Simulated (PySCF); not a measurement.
Gas-phase reaction: 2 SiHF3 = SiH2F + F + SiF4

Method: PySCF energies plus ideal-gas RRHO corrections (1 bar). † marks an energy on the PBE0/def2-TZVP geometry and frequencies; other levels use their own. CCSD(T) freezes the core. 6-31G* has spherical d functions here. Open shells (unrestricted): SiH2F (multiplicity 2), F (multiplicity 2, electronic degeneracy 6); the rest are closed-shell singlets. Spin-orbit splitting is ignored; it lowers the true energy and changes the entropy of F. B3LYP is the form with VWN-RPA correlation. SiH2F: computed as isolated molecules; such fragments, hydroxides, amides, oligomers or adducts are transient or little studied in the gas. CCSD(T) isn't extrapolated to the basis-set limit; its ΔH°(298 K) is 627.6 kJ in def2-SVP and 669.9 kJ in def2-TZVPP. The harmonic model lacks anharmonicity and excited electronic states, which grow with temperature; levels with a mode under 35 cm⁻¹ are left out.

| level | ΔE electronic, kJ | ΔH°(298 K), kJ | ΔS°(298 K), J/K | ΔG°(2000 K), kJ |
|---|---|---|---|---|
| B3LYP/6-31G* | 669 | 658 | 138 | 373 |
| CCSD(T)/def2-TZVPP† | 680 | 670 | 138 | 387 |
| HF/def2-TZVP† | 527 | 517 | 138 | 234 |
| LDA/def2-TZVP† | 772 | 762 | 138 | 479 |
| ωB97M-V/def2-TZVP† | 693 | 683 | 138 | 400 |
ΔH° is lowest at HF/def2-TZVP† and highest at LDA/def2-TZVP†. No reference value is set beside these.
